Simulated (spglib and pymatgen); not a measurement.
```
CELL_PARAMETERS angstrom
      6.56276     0.00000     0.00000
     -3.28138     5.68352     0.00000
      0.00000     0.00000     3.67199
ATOMIC_POSITIONS crystal
  Ta 0.41635 0.41635 0.50000
  Ta 0.00000 0.58365 0.50000
  Ta 0.58365 0.00000 0.50000
  Mn 0.75082 0.75082 0.00000
  Mn 0.00000 0.24918 0.00000
  Mn 0.24918 0.00000 0.00000
  Ge 0.66667 0.33333 0.00000
  Ge 0.33333 0.66667 0.00000
  Ge 0.00000 0.00000 0.50000
```

**Question.** Give the reciprocal lattice vectors (with 2π) and the volume of the Brillouin zone.

**Answer.** rows in 1/Å:
```
0.9574  0.5528  0.0000
0.0000  1.1055  0.0000
0.0000  0.0000  1.7111
```

Zone volume 1.811 Å⁻³.

**Question.** How many irreducible k-points remain of a Γ-centred 6×6×9 mesh, with time reversal?

**Answer.** 35 of 324.

Structure: Materials Project mp-1079643, relaxed with DFT. (spglib and pymatgen; tolerance 0.01 Å.)
